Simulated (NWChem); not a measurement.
Molecule: CH4ClFOSi; SMILES CO[SiH](F)Cl

```xyz
9

Si     0.2670    -0.0572     0.3814
F      1.7476     0.0924    -0.2850
Cl    -0.5003    -1.8908    -0.1228
O     -0.7587     1.0742    -0.2498
C     -0.6015     2.4759    -0.0743
H      0.4331     0.0709     1.8570
H      0.2755     2.8613    -0.6387
H     -0.4794     2.7539     0.9975
H     -1.5121     2.9773    -0.4579
```
Atoms are numbered in this order, from 1.

Computed with NWChem. Pople sets run with spherical d functions. Coordinates come from a PBE-D3(BJ)/def2-SVP optimisation. Level B3LYP/6-31G*: energy and gradient on several grids; changes count from the extra-fine grid, which is no exact limit either.

Which is the coarsest grid (fine; xfine; medium; xcoarse; coarse) from which on the energy stays within 50 μHa and each gradient component within 100 μHa/bohr of xfine?

medium.
```
grid     size of the energy change (μHa)  largest change of a gradient component (μHa/bohr)
-------  -------------------------------  -------------------------------------------------
xcoarse                              900                                               2000
coarse                                20                                                300
medium                              < 10                                               < 30
fine                                < 10                                               < 30
xfine                               < 10                                               < 30
```
